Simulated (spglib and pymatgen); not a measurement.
Space group Pnma (No. 62); a = 9.834 Å, b = 7.474 Å, c = 13.321 Å, α = 90.00°, β = 90.00°, γ = 90.00°

```tsv
atom	site	symmetry	x	y	z
Cs	4c	.m.	0.1338	0.2500	0.0858
Cs	4c	.m.	0.0188	0.7500	0.3208
Mg	4c	.m.	0.2290	0.2500	0.4229
Cl	8d	1	0.1776	0.0018	0.8479
Cl	4c	.m.	0.4934	0.2500	0.0899
Cl	4c	.m.	0.1858	0.7500	0.0865
```

**Question.** Generate every atomic position in the conventional cell.

**Answer.** 28 atoms, in fractional coordinates:

| atom | x | y | z |
|---|---|---|---|
| Cs | 0.1338 | 0.2500 | 0.0858 |
| Cs | 0.3662 | 0.7500 | 0.5858 |
| Cs | 0.6338 | 0.2500 | 0.4142 |
| Cs | 0.8662 | 0.7500 | 0.9142 |
| Cs | 0.0188 | 0.7500 | 0.3208 |
| Cs | 0.4812 | 0.2500 | 0.8208 |
| Cs | 0.5188 | 0.7500 | 0.1792 |
| Cs | 0.9812 | 0.2500 | 0.6792 |
| Mg | 0.2290 | 0.2500 | 0.4229 |
| Mg | 0.2710 | 0.7500 | 0.9229 |
| Mg | 0.7290 | 0.2500 | 0.0771 |
| Mg | 0.7710 | 0.7500 | 0.5771 |
| Cl | 0.1776 | 0.0018 | 0.8479 |
| Cl | 0.1776 | 0.4982 | 0.8479 |
| Cl | 0.3224 | 0.5018 | 0.3479 |
| Cl | 0.3224 | 0.9982 | 0.3479 |
| Cl | 0.6776 | 0.0018 | 0.6521 |
| Cl | 0.6776 | 0.4982 | 0.6521 |
| Cl | 0.8224 | 0.5018 | 0.1521 |
| Cl | 0.8224 | 0.9982 | 0.1521 |
| Cl | 0.0066 | 0.7500 | 0.5899 |
| Cl | 0.4934 | 0.2500 | 0.0899 |
| Cl | 0.5066 | 0.7500 | 0.9101 |
| Cl | 0.9934 | 0.2500 | 0.4101 |
| Cl | 0.1858 | 0.7500 | 0.0865 |
| Cl | 0.3142 | 0.2500 | 0.5865 |
| Cl | 0.6858 | 0.7500 | 0.4135 |
| Cl | 0.8142 | 0.2500 | 0.9135 |

Structure: Materials Project mp-568909, relaxed with DFT. Worked out with spglib and pymatgen to 0.01 Å.
